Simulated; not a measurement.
# MgZn3O4 (Zn on 75 % of the Mg sites, one arrangement): which shell does photoemission see at 21.2 and 250 eV? (LDA, PAW set soft_1)

The valence band of MgZn3O4 (Zn on 75 % of the Mg sites, one arrangement) mixes several shells. Work out by hand which one leads the spectrum's area at each photon energy.

Filled states come from the projected DOS of the program (LDA, plane waves); cross sections σ and asymmetry parameters β are those of free atoms in a Dirac–Hartree–Slater calculation. A shell's area is states × σ × angular factor, which is 1 + β·P₂(cos θ) for linear light, with θ = 0° from the polarisation and P₂ = 1.000.

**At 21.2 eV** (states counted from 11.2 eV below the zero; other shells add 0.65 to the products' sum of 238):

```
shell  filled states a cell  cross section (Mb an electron)     β  angular factor  product  share by hand (%)  share in the simulated spectrum (%)
Zn 3d                 59.54                           0.394  0.01            1.01     23.8                 10                                   10
 O 2s                  0.98                               0  0.00            1.00        0                  0                                    0
 O 2p                 43.13                            2.73  0.81            1.81      213                 90                                   90
```

**At 250 eV** (states counted from 20.0 eV below the zero; other shells add 0.11 to the products' sum of 30.6):

```
shell  filled states a cell  cross section (Mb an electron)     β  angular factor  product  share by hand (%)  share in the simulated spectrum (%)
Zn 3d                 59.93                           0.205  1.08            2.08     25.5                 84                                   84
 O 2s                 15.03                          0.0592  2.00            3.00     2.67                  9                                    9
 O 2p                 43.18                          0.0226  1.30            2.30     2.25                  7                                    7
```

O 2p leads at 21.2 eV and Zn 3d at 250 eV. Between the two energies σ of O 2p changes by a factor 0.0083 and that of Zn 3d by 0.52, so their ratio moves 63-fold in favour of the second. The simulated spectrum uses the same rule on the energy-resolved DOS, so the two share columns agree within a few points.

Only crystals where the two columns agree within 4 points and the lead is clear are worked in this form. Free-atom cross sections ignore the solid's final states, no escape depth or background enters, and the count of states a shell hangs on the projection.

Wall times of the underlying runs (LDA, MgZn3O4, 16 atoms, k-mesh 6×6×6, cutoff 420 eV), all on 4 threads of Intel Xeon 6975P-C (Granite Rapids), shared host:

| run | wall time |
| --- | --- |
| relaxation of atoms | 14 s |
| SCF, states at listed k-points and DOS | 13 s |

[Logs are printed without paths, hosts, clocks, repeated set-up lines and the standing remarks that a program may print on its own settings, such as how far it seeks lower states.]
